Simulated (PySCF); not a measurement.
Gas-phase reaction: 3 CH3CHF2 + 2 H2 = 3 F2 + 2 C3H8

Method: PySCF energies (xtb for GFN2) plus ideal-gas RRHO corrections (1 bar). † marks an energy on the PBE0/def2-TZVP geometry and frequencies; other levels use their own. MP2 and CCSD(T) freeze the core. All species are closed-shell singlets. B3LYP is the form with VWN-RPA correlation. MP2 isn't extrapolated to the basis-set limit; its ΔH°(298 K) is 1343.0 kJ in def2-SVP and 1359.8 kJ in def2-TZVPP. CCSD(T) isn't extrapolated to the basis-set limit; its ΔH°(298 K) is 1281.7 kJ in def2-SVP and 1297.4 kJ in def2-TZVPP. The harmonic model lacks anharmonicity and excited electronic states, which grow with temperature; levels with a mode under 35 cm⁻¹ are left out. Internal rotation in CH3CHF2, C3H8 is treated as a harmonic vibration of one conformer, which makes the entropy rough.

```tsv
level	ΔE electronic, kJ	ΔH°(298 K), kJ	ΔS°(298 K), J/K	ΔG°(2000 K), kJ
B3LYP/def2-TZVP†	1273	1302	38	1266
CCSD(T)/def2-SVP†	1253	1282	38	1246
GFN2-xTB	982	1026	31	1012
M06-2X/def2-TZVP†	1354	1383	38	1347
MP2/def2-SVP†	1314	1343	38	1307
PBE/def2-SVP	1237	1264	38	1226
PBE0/def2-QZVP†	1284	1313	38	1277
PBE0/def2-SVP†	1299	1328	38	1293
PBE0/def2-TZVP	1280	1309	38	1273
r2SCAN/def2-TZVP†	1287	1316	38	1281
LDA/def2-TZVP†	1314	1343	38	1307
```
ΔH° is lowest at GFN2-xTB and highest at M06-2X/def2-TZVP†. No reference value is set beside these.
